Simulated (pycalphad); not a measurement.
Source of the numbers: pycalphad with the COST 507 light-alloy database (1999); pressure 1 atm. The database dates from 1999; later assessments differ in places, in temperatures and in the compounds included. Amounts are mole fractions of atoms. Kinetics are ignored, which matters at the lower temperatures.

Question: Give the equilibrium state of Zn-28.28Cu (at.%) at 410 K.

Answer: CUZN_GAMMA, fraction 0.566, with 34.7 Cu at.%; hcp, fraction 0.434, with 19.9 Cu at.%.

Question: Give the equilibrium state of Zn-28.28Cu (at.%) at 1050 K.

Answer: liquid, fraction 0.871, with 27.2 Cu at.%; CUZN_GAMMA, fraction 0.129, with 35.2 Cu at.%.

Database names, with the compositions (at.%) that they take in these runs: CUZN_GAMMA: Zn 65-69 Cu 31-35. In Cu-Zn the hcp model also describes the ε phase near CuZn₄.
